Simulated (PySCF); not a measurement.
All values below come from ωB97X-D3(BJ)/def2-TZVP // PBE0-D3(BJ)/def2-TZVP (PySCF). Gas-phase values, no solvent. Excitations are Tamm–Dancoff values on a coarser integration grid. The basis has no diffuse functions, so Rydberg states are missing or too high.

Reference species (SMILES): `F[Si](F)(F)Cl` (neutral, multiplicity 1).

The dipole moment is 0.61 D and the T1 excitation (TDA) comes out as 8.99 eV. The HOMO–LUMO gap comes out as 15.61 eV.

Changed species: `F[Si](Cl)(Cl)Cl` (3 of 4 F replaced by Cl; the reference has 1 of 4 F replaced by Cl).

Task: Predict the effect on the dipole moment, T1 excitation (TDA) and HOMO–LUMO gap.

Result: the dipole moment falls by 0.09 D, to 0.52 D; the T1 excitation (TDA) drops by 1.09 eV, to 7.90 eV; the HOMO–LUMO gap falls by 1.48 eV, to 14.13 eV.
